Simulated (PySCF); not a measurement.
Gas-phase reaction: 3 GeCl2 + 2 GeH3 → 5 GeHCl + HCl

Energies from PySCF (xtb for GFN2), thermal terms from the rigid-rotor harmonic-oscillator model, ideal gas at 1 bar. † marks an energy on the PBE0/def2-TZVP geometry and frequencies; other levels use their own. MP2 and CCSD(T) freeze the core. Open shells (unrestricted): GeH3 (multiplicity 2); the rest are closed-shell singlets. GFN2 has no spin-polarisation term. Ge: all electrons, no relativistic terms. GeH3, GeHCl: computed as isolated molecules; such fragments, hydroxides, amides, oligomers or adducts are transient or little studied in the gas. MP2 isn't extrapolated to the basis-set limit. CCSD(T) isn't extrapolated to the basis-set limit.

```
level                ΔH°(298 K), kJ
-------------------  --------------
CCSD(T)/def2-SVP†               ___
CCSD(T)/def2-TZVPP†             ___
GFN2-xTB                         15
HF/def2-TZVP†                   ___
MP2/def2-TZVPP†                 260
PBE0/def2-QZVP†                 240
ωB97M-V/def2-TZVP†              213
ωB97X-V/def2-TZVP†              ___
```

Complete the blanks.


- CCSD(T)/def2-SVP†, ΔH°(298 K), kJ: 221
- CCSD(T)/def2-TZVPP†, ΔH°(298 K), kJ: 223
- HF/def2-TZVP†, ΔH°(298 K), kJ: 247
- ωB97X-V/def2-TZVP†, ΔH°(298 K), kJ: 223
